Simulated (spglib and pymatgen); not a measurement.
This cell was written in a non-standard basis with a shifted origin.

```cif
data_O8P2Ti2
_chemical_formula_sum 'O8 P2 Ti2'
_space_group_name_H-M_alt 'P 1'
_space_group_IT_number 1
_cell_length_a 4.81256
_cell_length_b 8.04543
_cell_length_c 8.16072
_cell_angle_alpha 60.466
_cell_angle_beta 103.553
_cell_angle_gamma 146.707
loop_
_space_group_symop_operation_xyz
  'x, y, z'
loop_
_atom_site_label
_atom_site_type_symbol
_atom_site_fract_x
_atom_site_fract_y
_atom_site_fract_z
_atom_site_occupancy
O1 O 0.09970 0.75998 0.47651 1
O2 O 0.89688 0.00753 0.16853 1
O3 O 0.39688 0.59395 0.66853 1
O4 O 0.41848 0.10475 0.66853 1
O5 O 0.91848 0.51833 0.16853 1
O6 O 0.59970 0.73634 0.97651 1
O7 O 0.71566 0.37594 0.86055 1
O8 O 0.21566 0.35230 0.36055 1
P1 P 0.40768 0.65197 0.16853 1
P2 P 0.90768 0.46031 0.66853 1
Ti1 Ti 0.15768 0.05614 0.41853 1
Ti2 Ti 0.65768 0.55614 0.91853 1
```

Question: Reduce this cell to its standard setting and name the space group.

Answer: Orthorhombic, point group mmm, Pearson symbol oS24; the primitive cell holds 12 atoms. Sites, in one of the equivalent choices of origin:

Space group Cmcm (No. 63); a = 5.2834 Å, b = 8.0454 Å, c = 6.5907 Å, α = 90.00°, β = 90.00°, γ = 90.00°

```json
[
 {"atom": "Ti", "site": "4a", "symmetry": "2/m..", "x": "0.0000", "y": "0.0000", "z": "0.0000"},
 {"atom": "P", "site": "4c", "symmetry": "m2m", "x": "0.0000", "y": "0.3458", "z": "0.2500"},
 {"atom": "O", "site": "8f", "symmetry": "m..", "x": "0.0000", "y": "0.2382", "z": "0.0580"},
 {"atom": "O", "site": "8g", "symmetry": "..m", "x": "0.2446", "y": "0.4568", "z": "0.2500"}
]
```

Structure: Materials Project mp-5839, relaxed with DFT. Worked out with spglib and pymatgen to 0.01 Å.
